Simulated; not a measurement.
# How many bands does the GW gap of SnSeS (1T monolayer) need?

Wanted: a G0W0 gap for SnSeS (1T monolayer) that is converged in bands and cutoff, or an estimate of the limit.

Calculated with an electronic-structure code; G0W0 on PBEsol, plane waves, PAW; PAW set soft_1.

## 1. Starting point

The cell holds 3 atoms: 1 Sn, 1 S and 1 Se. Its edges and angles: a = 3.697 Å, b = 3.697 Å, c = 29.300 Å, α = 90.0°, β = 90.0°, γ = 120.0°. Vacuum lies along c.

The structure was relaxed with PBEsol-D3(BJ). The runs that relaxed it are not among those shown. The Coulomb interaction is cut off across the vacuum.

## 2. 206 empty bands, screening to 41 eV

G0W0 replaces the xc potential by the self-energy, built once from these orbitals. Only a window of levels is corrected, while the sums run over the empty bands that the input names. This step takes PAW set soft_1 files.

input.yaml reads:

```yaml
crystal:
  lattice:
    - [3.6969607494, 0.0, 0.0]
    - [-1.8484803747, 3.2016619258, 0.0]
    - [0.0, 0.0, 29.3]
  atoms:
    - { symbol: Sn, position: [0.0, 0.0, 0.5026077212] }
    - { symbol: S, position: [0.3333333333, 0.6666666667, 0.5523909744] }
    - { symbol: Se, position: [0.6666666667, 0.3333333333, 0.4476090256] }
  periodic: [true, true, false]
kpoints:
  mp_grid: { grid: [6, 6, 1] }
hamiltonian:
  xc: pbesol
  pseudopotentials: { kind: paw, paw: { folder: soft_1 }, xc_functional: pbe }
scf:
  occupations: { method: fixed }
gw:
  n_empty_bands: 206
  ecut_chi: 41
  qp_bands: [v2, c2]
  qp_kpoints: band_edges
  screening: { model: contour_deformation }
```

On the command line:

```
> dft run input.yaml --threads 8 --pin off --max-ram 17510MiB --backend cpu --events-out ev --progress --plain --runs-dir out
```

Numbers of over 12 decimals in the logs are rounded to 6 here.

Output:

```text
Engine: dft, aarch64-unknown-linux-gnu
Pseudopotentials: kind: paw
Pseudopotential: Sn, paw, valence charge 14, recommended cutoff 420 eV (normal), soft_1/Sn.paw
Pseudopotential: S, paw, valence charge 6, recommended cutoff 420 eV (normal), soft_1/S.paw
Pseudopotential: Se, paw, valence charge 16, recommended cutoff 420 eV (normal), soft_1/Se.paw
Functional definition: PBEsol
  exchange = pbesol_x
  correlation = pbesol_c
Crystal: 3 atoms, lattice volume = 346.807 Å³
Basis set: ecut = 420 eV, 6829 PW (Γ)
Bands: 22, of which v1, the nominal top of the filled ones, is band 18 counted from 1 (17 counted from 0)
Symmetry: 6 space group operations
Space group: P3m1 (ITA 156), of the structure as read, at distance tolerance 7.0e-5 Å
k-points: 7 of 36 (time reversal used)
Non-local potential: Sn, projectors of the file, l = 0: 2, l = 1: 2, l = 2: 2, l = 3: 1
Non-local potential: S, projectors of the file, l = 0: 2, l = 1: 2, l = 2: 1
Non-local potential: Se, projectors of the file, l = 0: 2, l = 1: 2, l = 2: 3, l = 3: 1
PAW form: soft (Blöchl's): semilocal exchange-correlation on the pseudo side does not see the compensation charge
PAW frozen core: Sn, regenerated for the run's functional, and the local potential with it (the file was generated under x = pbe(κ = 0.804, μ = 0.219515), c = pbe(β = 0.066725))
PAW frozen core: S, regenerated for the run's functional, and the local potential with it (the file was generated under x = pbe(κ = 0.804, μ = 0.219515), c = pbe(β = 0.066725))
PAW frozen core: Se, regenerated for the run's functional, and the local potential with it (the file was generated under x = pbe(κ = 0.804, μ = 0.219515), c = pbe(β = 0.066725))
PAW one-centre angular grid: Sn, 590 points (default); XC on 64 Gauss nodes
PAW one-centre angular grid: S, 110 points (default); XC on 64 Gauss nodes
PAW one-centre angular grid: Se, 590 points (default); XC on 64 Gauss nodes
Initial density: superposition of atomic densities (neutral atoms: chi_scale 0, normalization atom)
Initial wavefunctions: pseudopotential atomic-orbital guess
Functional: x = pbesol(κ = 0.804, μ = 0.123457), c = pbesol(β = 0.046)
SCF iter   1: F=—  HF=-12260.395290 eV  |F-HF|=—  |Δ(HF+E_count)|=         —  Δρ=1.55e-2  dr2=1.25e0  ethr=3.10e-3  ⟨swp⟩=7.3  Hψ=817  notcnv=0  defer=13
preconditioner: auto → none  [insulator: Δε(μ)=1.172 eV  Ē_g=15.453 eV  n_scr=16 (ndim 8)  ℏωp=10.2 eV  f_vac=0.762  ε∞_Penn≈1.4]
SCF iter   2: F=—  HF=-12260.099332 eV  |F-HF|=—  |Δ(HF+E_count)|=   2.96e-1  Δρ=7.91e-3  dr2=6.18e-1  ethr=3.10e-3  ⟨swp⟩=4.9  Hψ=407  notcnv=0  defer=12
SCF iter   3: F=—  HF=-12260.200341 eV  |F-HF|=—  |Δ(HF+E_count)|=   1.01e-1  Δρ=7.13e-3  dr2=1.75e0  ethr=1.72e-3  ⟨swp⟩=5.7  Hψ=303  notcnv=0  defer=13  recentre
SCF iter   4: F=—  HF=-12260.017531 eV  |F-HF|=—  |Δ(HF+E_count)|=   1.83e-1  Δρ=3.85e-3  dr2=1.01e-1  ethr=1.72e-3  ⟨swp⟩=5.0  Hψ=304  notcnv=0  defer=15
SCF iter   5: F=—  HF=-12260.008160 eV  |F-HF|=—  |Δ(HF+E_count)|=   9.37e-3  Δρ=1.62e-3  dr2=5.17e-3  ethr=2.79e-4  ⟨swp⟩=3.3  Hψ=226  notcnv=0  defer=14
SCF iter   6: F=—  HF=-12260.008077 eV  |F-HF|=—  |Δ(HF+E_count)|=   8.29e-5  Δρ=2.32e-4  dr2=2.04e-4  ethr=1.44e-5  ⟨swp⟩=5.3  Hψ=363  notcnv=0  defer=14
SCF iter   7: F=—  HF=-12260.008012 eV  |F-HF|=—  |Δ(HF+E_count)|=   6.49e-5  Δρ=6.83e-5  dr2=3.79e-5  ethr=5.66e-7  ⟨swp⟩=2.9  Hψ=327  notcnv=0  defer=14
SCF iter   8: F=—  HF=-12260.008007 eV  |F-HF|=—  |Δ(HF+E_count)|=   5.55e-6  Δρ=2.51e-5  dr2=3.34e-6  ethr=1.05e-7  ⟨swp⟩=3.6  Hψ=314  notcnv=0  defer=14
SCF iter   9: F=-12260.008006 eV  HF=-12260.008006 eV  |F-HF|=1.17e-8  |Δ(HF+E_count)|=   3.72e-7  Δρ=6.13e-6  dr2=9.10e-8  ethr=2.78e-10  ⟨swp⟩=15.6  Hψ=1150  notcnv=0
SCF 1 converged in 9 iterations: F = -12260.008006 eV  dr2 = 9.10e-8
  greatest PAW one-centre occupation: 1.000 electrons in one spin orbital (limit 2), on the Se atom at site 2 (counted from 0), in its partial waves of l = 2
NSCF: frozen V_eff on 7 k-points
G₀W₀ screening: q 1/7
[... further progress lines ...]
SCF converged after 9 iterations
Free energy (F): -12260.008006 eV
Harris-Foulkes:  -12260.008006 eV  (|F-HF|=1.17e-8)
Internal energy: -12260.008006 eV  (E = F + TS)
E sigma→0 (E₀):  -12260.008006 eV
Fermi energy:    -6.077855 eV
--- Per-component energies (eV) ---
  E_band       = -980.380070
  E_kinetic    = 385.379964
  E_local      = -62340.005579  (includes V_loc(G=0)·N_el)
  E_nonlocal   = -170.924336
  E_hartree    = 30961.700282
  E_xc         = -296.535458
  E_vxc        = -252.460411  (∫ρ·V_xc dr)
  E_paw        = -6976.799818  (= ΣΔE_a)
  E_vpaw       = -525.778722  (= ΣTr[D̂ρ^β])
  E_aug_tail   = -0.000085  (compensation charges beyond the density's cutoff)
  E_ewald      = 26175.821784
  E_core_change = 1.355241  (= ΣΔE_core)
  E_smearing   = -0.000000  (= −TS)
  E_closure    = -0.000000  (closes the sum)
  Σ components = -12260.008006   (vs F -12260.008006, Δ=0.00e0)
--- Band table (eV; the first three rows and the last of 7) ---
  k-point 0: bands = [... 14 lower, -7.0469, -7.0469, -6.0779, -6.0779, -4.2632, -2.8128, -1.2578, -1.2578]
  k-point 1: bands = [... 14 lower, -7.5828, -7.4884, -7.2646, -6.1711, -3.6608, -2.0458, -0.9644, -0.6675]
  k-point 2: bands = [... 14 lower, -8.6081, -8.3514, -7.0429, -6.4388, -4.6531, -1.8073, -0.6118, -0.1123]
  k-point 6: bands = [... 14 lower, -9.9826, -9.7085, -7.2465, -7.0837, -4.0977, -0.7550, -0.6506, 0.7299]
--- G₀W₀: contour deformation, 7 samples at zero and on the imaginary axis and 3 off it, 36 q-points, 206 empty bands' worth ---
  eigenvalues of the whole cell's RPA ε∞ on this k-mesh (on a slab, of 1 + 4πα/V) = 1.1648, 3.0479, 3.0479; static W/v taken at q = 0 is 0.531057
  gw.qp_kpoints: band_edges: 6 of 7 stored k-points solved, in 1 pass; an edge of the gap read off the rows below is read off those points alone
    valence top: of the k-points left out ik 5 came nearest to being solved in a further pass, in band 18 (counted from 1, as in the quasiparticle table): it holds the edge there only if its correction is more favourable than any solved in that band by at least 0.758 eV; those differ by 0.156 eV
    conduction bottom: of the k-points left out ik 5 came nearest to being solved in a further pass, in band 19 (counted from 1, as in the quasiparticle table): it holds the edge there only if its correction is more favourable than any solved in that band by at least 0.939 eV; those differ by 0.147 eV
    ik  band        ε_KS         Σx   Σc(E_QP)       V_xc       Z   E_QP_lin       E_QP  E_QP is
     0    17     -6.0779   -17.7483     1.8014   -15.7776  0.7352    -6.2481    -6.2472  root
     0    18     -6.0779   -17.7483     1.8014   -15.7776  0.7352    -6.2481    -6.2472  root
     0    19     -4.2632   -11.0285    -2.8111   -14.7987  0.7707    -3.2659    -3.3041  root
     0    20     -2.8128    -8.3143    -3.5245   -12.7581  0.7735    -1.8645    -1.8935  root
     1    17     -7.2646   -16.9155     2.4237   -14.1238  0.7097    -7.6392    -7.6325  root
     1    18     -6.1711   -17.7677     1.8577   -15.7277  0.7321    -6.3544    -6.3534  root
     1    19     -3.6608   -11.6205    -3.0096   -15.6844  0.7453    -2.5566    -2.6066  root
     1    20     -2.0458    -7.8836    -3.5391   -12.3087  0.7710    -1.1344    -1.1597  root
     2    17     -7.0429   -17.3909     2.4203   -14.6191  0.7138    -7.3995    -7.3944  root
     2    18     -6.4388   -17.7433     1.9755   -15.5493  0.7262    -6.6590    -6.6574  root
     2    19     -4.6531   -10.6292    -2.8110   -14.4054  0.7550    -3.6545    -3.6879  root
     2    20     -1.8073    -7.8784    -3.6142   -12.3837  0.7632    -0.8943    -0.9162  root
     3    17     -7.0225   -17.3822     2.3431   -14.6957  0.7140    -7.3706    -7.3659  root
     3    18     -6.5733   -17.7398     2.0322   -15.4745  0.7224    -6.8086    -6.8064  root
     3    19     -5.2054   -10.6323    -2.5958   -14.1456  0.7573    -4.2640    -4.2879  root
     3    20     -1.9598    -7.7125    -3.6159   -12.2109  0.7744    -1.0466    -1.0774  root
     4    17     -7.2483   -16.9285     2.1694   -14.4645  0.7093    -7.5470    -7.5429  root
     4    18     -6.7497   -17.3466     2.1983   -14.8463  0.7214    -7.0555    -7.0518  root
     4    19     -3.7146   -11.7740    -3.0116   -15.8503  0.7377    -2.5959    -2.6500  root
     4    20     -1.1701    -7.7307    -3.7771   -12.4498  0.7642    -0.1887    -0.2282  root
     6    17     -7.2465   -17.3655     2.5034   -14.5317  0.7022    -7.5833    -7.5769  root
     6    18     -7.0837   -17.2334     2.2415   -14.6667  0.7149    -7.4132    -7.4089  root
     6    19     -4.0977   -11.0313    -2.9335   -14.9761  0.7429    -3.0430    -3.0864  root
     6    20     -0.7550    -7.8769    -3.8060   -12.5892  0.7555     0.1882     0.1513  root
```

Elapsed: 42 s, on 8 threads of Arm Neoverse V1, shared host; peak memory 3 GiB.

The column dr2 measures how far the density is from self-consistency, as an energy; F and HF (Harris–Foulkes) agree once it is small.

Numbers from this step:

```yaml
bands_summed: 224
plane_waves_in_the_screening_matrix: 181
q_points_in_the_mesh: 36
g0w0_gap_on_the_mesh: 1.959 eV
k_of_the_valence_top: 0, 0, 0
k_of_the_conduction_bottom: 0, -0.5, 0
starting_gap_on_the_mesh: 0.8724 eV
z_at_the_valence_top: 0.7352
z_at_the_conduction_bottom: 0.7573
least_direct_g0w0_gap_on_the_computed_points: 2.518 eV
```

The gap on the mesh goes from 0.87 eV to 1.96 eV, a correction of +1.09 eV. Between the two edge states, bare exchange in place of the xc potential would open the gap by 5.48 eV, and correlation takes back 4.40 eV.

## 3. 511 empty bands, screening to 75 eV

Another rung: the empty bands reach about as high as the screening cutoff, so the two stay in balance.

input.yaml, as its differences from that of step 2:

```diff
@@ -17,5 +17,6 @@
   occupations: { method: fixed }
+  convergence: { dr2_threshold: 1.0e-10 }
 gw:
-  n_empty_bands: 206
-  ecut_chi: 41
+  n_empty_bands: 511
+  ecut_chi: 75.0
   qp_bands: [v2, c2]
```

Output:

```text
[...]
Crystal: 3 atoms, lattice volume = 346.807 Å³
Basis set: ecut = 420 eV, 6829 PW (Γ)
Bands: 22, of which v1, the nominal top of the filled ones, is band 18 counted from 1 (17 counted from 0)
[... 1 set-up line left out ...]
[...]
k-points: 7 of 36 (time reversal used)
[...]
SCF iter   1: F=—  HF=-12260.395290 eV  |F-HF|=—  |Δ(HF+E_count)|=         —  Δρ=1.55e-2  dr2=1.25e0  ethr=3.10e-3  ⟨swp⟩=7.3  Hψ=817  notcnv=0  defer=13
[...]
SCF iter  12: F=-12260.008006 eV  HF=-12260.008006 eV  |F-HF|=3.09e-11  |Δ(HF+E_count)|=  1.07e-10  Δρ=7.26e-8  dr2=4.83e-11  ethr=1.00e-12  ⟨swp⟩=16.4  Hψ=940  notcnv=0
SCF 1 converged in 12 iterations: F = -12260.008006 eV  dr2 = 4.83e-11
[...]
NSCF: frozen V_eff on 7 k-points
G₀W₀ screening: q 1/7
[... further progress lines ...]
SCF converged after 12 iterations
Free energy (F): -12260.008006 eV
[...]
Internal energy: -12260.008006 eV  (E = F + TS)
E sigma→0 (E₀):  -12260.008006 eV
Fermi energy:    -6.078010 eV
[...]
--- Band table (eV; the first three rows and the last of 7) ---
  k-point 0: bands = [... 14 lower, -7.0469, -7.0469, -6.0780, -6.0780, -4.2632, -2.8129, -1.2579, -1.2579]
  k-point 1: bands = [... 14 lower, -7.5829, -7.4885, -7.2646, -6.1713, -3.6608, -2.0458, -0.9645, -0.6676]
  k-point 2: bands = [... 14 lower, -8.6082, -8.3514, -7.0430, -6.4389, -4.6532, -1.8074, -0.6119, -0.1123]
  k-point 6: bands = [... 14 lower, -9.9828, -9.7086, -7.2466, -7.0838, -4.0978, -0.7550, -0.6507, 0.7299]
[...]
0    17     -6.0780   -17.7484     1.4961   -15.7776  0.7291    -6.5603    -6.5527  root
     0    18     -6.0780   -17.7484     1.4961   -15.7776  0.7291    -6.5603    -6.5527  root
     0    19     -4.2632   -11.0286    -3.0732   -14.7988  0.7672    -3.5462    -3.5663  root
     0    20     -2.8129    -8.3143    -3.7398   -12.7581  0.7720    -2.0930    -2.1089  root
     1    17     -7.2646   -16.9155     2.1860   -14.1238  0.7053    -7.8897    -7.8704  root
     1    18     -6.1713   -17.7678     1.5610   -15.7278  0.7256    -6.6580    -6.6502  root
     1    19     -3.6608   -11.6205    -3.3136   -15.6844  0.7404    -2.8883    -2.9106  root
     1    20     -2.0458    -7.8837    -3.7617   -12.3088  0.7698    -1.3697    -1.3823  root
[...]
6    17     -7.2466   -17.3655     2.2604   -14.5318  0.6965    -7.8336    -7.8199  root
     6    18     -7.0838   -17.2334     1.9904   -14.6667  0.7098    -7.6737    -7.6601  root
     6    19     -4.0978   -11.0314    -3.2207   -14.9762  0.7381    -3.3548    -3.3737  root
     6    20     -0.7550    -7.8769    -4.0416   -12.5893  0.7517    -0.0657    -0.0843  root
```

Wall time 4.4 min (8 threads); peak memory 8.6 GiB; 33 min of CPU time.

Numbers from this step:

* bands summed: 529
* plane waves in the screening matrix: 539
* q-points in the mesh: 36
* G0W0 gap on the mesh: 1.995 eV
* k of the valence top: 0, 0, 0
* k of the conduction bottom: 0, -0.5, 0
* starting gap on the mesh: 0.8725 eV
* Z at the valence top: 0.7291
* Z at the conduction bottom: 0.7532
* least direct G0W0 gap on the computed points: 2.523 eV

Against the run with 6×6×1 mesh, 206 empty bands, screening to 41 eV, PAW set soft_1 files, the gap moves by +0.04 eV.

## 4. The runs together

Times are wall times on 8 threads of Arm Neoverse V1, shared host, good to a factor of about two.

| mesh | files | frequency | bands summed | cutoff (eV) | start (eV) | G0W0 (eV) | time | host memory (GiB) |
| --- | --- | --- | --- | --- | --- | --- | --- | --- |
| 6×6×1 | PAW set soft_1 | contour deformation | 224 | 41 | 0.872 | 1.959 | 42 s | 3.0 |
| 6×6×1 | PAW set soft_1 | contour deformation | 529 | 75 | 0.873 | 1.995 | 4.4 min | 8.6 |

How the two edges are built up, in eV (the quasiparticle level is the starting level plus Σx plus Σc less Vxc):

| run | edge | start | Σx | Σc | Vxc | Z | QP |
| --- | --- | --- | --- | --- | --- | --- | --- |
| 224 bands | valence top | -6.08 | -17.75 | 1.80 | -15.78 | 0.74 | -6.25 |
| 224 bands | conduction bottom | -5.21 | -10.63 | -2.60 | -14.15 | 0.76 | -4.29 |
| 529 bands | valence top | -6.08 | -17.75 | 1.50 | -15.78 | 0.73 | -6.55 |
| 529 bands | conduction bottom | -5.21 | -10.63 | -2.87 | -14.15 | 0.75 | -4.56 |

## 5. What came out

```json
{"224 bands, 41 eV": "1.959 eV", "529 bands, 75 eV": "1.995 eV", "estimated limit in bands and cutoff": "2.02 eV", "mesh and start": "6×6×1, PBEsol"}
```

What this shows: A line in one over the bands through the two rungs gives 2.02 eV, +0.03 eV from the top rung; with two points alone it is an unchecked estimate. The rungs stand 0.06 eV (224 bands) and 0.03 eV (529 bands) from it. From 224 to 529 bands the gap moves by +0.04 eV while the time grows 6.2-fold. Σc changes by −0.31 eV at the valence top and −0.27 eV at the conduction bottom, so the levels themselves move more than the gap between them. The mesh in the plane is coarse for a sheet; gap and any exciton binding can still move on denser ones. The many-body steps are scalar-relativistic: spin-orbit coupling is not in them.

[Paths, hosts, dates, memory and timing lines, banners, echoed tables and standing remarks are left out of the program output.]

[Logs are printed without paths, hosts, clocks, repeated set-up lines and the standing remarks that a program may print on its own settings, such as how far it seeks lower states.]

[Runs of the session that timed out or met a known fault of the program may be left out.]

[Cells called generated may have been cut or substituted from an entry of the Crystallography Open Database or the Materials Project.]

[Hosts, paths, dates, database ids (printed as entryN), source tags and the programs' standing remarks are cut or masked in the printed files.]
